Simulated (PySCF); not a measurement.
Gas-phase reaction: 4 AlH3 + N2H2 → 2 AlH3.NH3 + 2 AlH

Method: PySCF energies (xtb for GFN2) plus ideal-gas RRHO corrections (1 bar). † marks an energy on the PBE0/def2-TZVP geometry and frequencies; other levels use their own. CCSD(T) freezes the core. 6-31G* has spherical d functions here. All species are closed-shell singlets. B3LYP is the form with VWN-RPA correlation. Adducts (AlH3.NH3) have no counterpoise correction, and HF, PBE, BLYP, B3LYP and PBE0 lack dispersion. AlH3, AlH3.NH3: computed as isolated molecules; such fragments, hydroxides, amides, oligomers or adducts are transient or little studied in the gas. CCSD(T) isn't extrapolated to the basis-set limit.

```csv
level,"ΔH°(298 K), kJ"
B3LYP/6-31G*,…
BLYP/def2-TZVP†,…
CCSD(T)/def2-SVP†,…
CCSD(T)/def2-TZVPP†,-280
GFN2-xTB,82
HF/def2-TZVP†,-238
M06-2X/def2-TZVP†,-308
PBE/def2-SVP,…
r2SCAN/def2-TZVP†,-256
```

Fill in the missing entries.


- B3LYP/6-31G*, ΔH°(298 K), kJ: -253
- BLYP/def2-TZVP†, ΔH°(298 K), kJ: -230
- CCSD(T)/def2-SVP†, ΔH°(298 K), kJ: -276
- PBE/def2-SVP, ΔH°(298 K), kJ: -275
